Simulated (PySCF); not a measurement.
Gas-phase reaction: 2 InCl3 + H2 → 2 InHCl2 + 2 Cl

Computed with PySCF and rigid-rotor harmonic-oscillator thermochemistry at 1 bar. † marks an energy on the PBE0/def2-TZVP geometry and frequencies; other levels use their own. MP2 and CCSD(T) freeze the core. Open shells (unrestricted): Cl (multiplicity 2, electronic degeneracy 6); the rest are closed-shell singlets. Spin-orbit splitting is ignored; it lowers the true energy and changes the entropy of Cl. B3LYP is the form with VWN-RPA correlation. In: scalar-relativistic def2 core potential, no spin-orbit coupling. InHCl2: computed as isolated molecules; such fragments, hydroxides, amides, oligomers or adducts are transient or little studied in the gas. MP2 isn't extrapolated to the basis-set limit; its ΔH°(298 K) is 575.8 kJ in def2-SVP and 609.9 kJ in def2-TZVPP. CCSD(T) isn't extrapolated to the basis-set limit; its ΔH°(298 K) is 544.1 kJ in def2-SVP and 568.6 kJ in def2-TZVPP. The harmonic model lacks anharmonicity and excited electronic states, which grow with temperature; levels with a mode under 35 cm⁻¹ are left out. Soft modes under 120 cm⁻¹ make the harmonic entropy rough for InCl3, InHCl2.

| level | ΔE electronic, kJ | ΔH°(298 K), kJ | ΔS°(298 K), J/K | ΔG°(600 K), kJ |
|---|---|---|---|---|
| B3LYP/def2-TZVP† | 560 | 556 | 151 | 467 |
| BLYP/def2-TZVP† | 559 | 556 | 151 | 466 |
| CCSD(T)/def2-TZVPP† | 572 | 569 | 151 | 479 |
| HF/def2-TZVP† | 444 | 441 | 151 | 351 |
| MP2/def2-SVP† | 579 | 576 | 151 | 486 |
| PBE/def2-SVP | 590 | 587 | 149 | 498 |
| PBE0/def2-QZVP† | 582 | 579 | 151 | 489 |
| PBE0/def2-SVP† | 571 | 568 | 151 | 478 |
| LDA/def2-TZVP† | 656 | 652 | 151 | 562 |
| ωB97M-V/def2-TZVP† | 593 | 589 | 151 | 499 |
| ωB97X-V/def2-TZVP† | 587 | 584 | 151 | 494 |
ΔH° is lowest at HF/def2-TZVP† and highest at LDA/def2-TZVP†. No reference value is set beside these.
